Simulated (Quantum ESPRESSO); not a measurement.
```xyz
10
Lattice="0.0000 5.2060 5.2060 5.2060 0.0000 5.2060 5.2060 5.2060 0.0000" Properties=species:S:1:pos:R:3 pbc="T T T"
Cs     7.8089     7.8089     7.8089
Cs     2.6030     2.6030     2.6030
Li     5.2060     5.2060     5.2060
Sc     0.0000     0.0000     0.0000
Cl     2.5182     5.2060     5.2060
Cl     7.8937     5.2060     5.2060
Cl     5.2060     2.5182     5.2060
Cl     5.2060     7.8937     5.2060
Cl     5.2060     5.2060     2.5182
Cl     5.2060     5.2060     7.8937
```
The cell comes from the Materials Project (a computed structure). It is Cs2LiScCl6 in Fm-3m; whether this form has been observed was not checked. Stability against distortions was not tested. The run has no spin polarisation.

A lattice sum over point charges, one formal value an element (Cs +1, Li +1, Sc +3, Cl -1), with no Sternheimer factor, costs far less than a self-consistent run. Taken along the main axis of each site's self-consistent tensor, it gives:

| site | V along that axis, point charges (a.u.) |
|---|---|
| Cl (atoms 5, 6, 7, 8, 9, 10) | 0.049 |

### Question
How do the values of a PBE PAW density (pw.x of a modified build of Quantum ESPRESSO, JTH datasets) with the all-electron reconstruction of Petrilli and co-workers compare?

### Answer
| site | Vzz, PAW (a.u.) | PAW over point charges |
|---|---|---|
| Cl | 0.715 | 15 |
  Cores are frozen. Against all-electron runs on small test molecules, this scheme's |Vzz| missed by −3 to −9 % on Cl.
